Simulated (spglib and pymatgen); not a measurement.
Film: VOs, Pm-3m (No. 221), a = b = c = 3.0166 Å, α = β = γ = 90.00°.

Substrate: AlN, P6₃mc (No. 186), a = b = 3.1286 Å, c = 5.0170 Å, α = β = 90.00°, γ = 120.00°; face (001).

**Question.** Find a small coincidence cell for low-index faces of VOs on AlN (001), and its misfit.

**Answer.** One answer among several that fit: lattice matching after Zur and McGill, cells up to 250 Å², about 3 % in length and 1 % in angle, strain as put on the film; geometry alone, chemistry at the interface ignored.

```csv
film face,film meshes,substrate meshes,area (Å²),side 1 (Å),side 2 (Å),angle (°),strain 1 (%),strain 2 (%)
(001),20,21,178.0,8.28,21.90,79.1,-3.0,+0.7
(110),14,21,178.0,8.28,21.90,79.1,-3.0,+1.7
(111),4,7,59.3,8.28,8.28,60.0,-3.0,-3.0
(211),8,21,178.0,13.64,13.64,73.2,+1.1,-1.3
```

AlN: Structure: Materials Project mp-661, relaxed with DFT.

Structure: Materials Project mp-12778, relaxed with DFT. (spglib and pymatgen; tolerance 0.01 Å.)
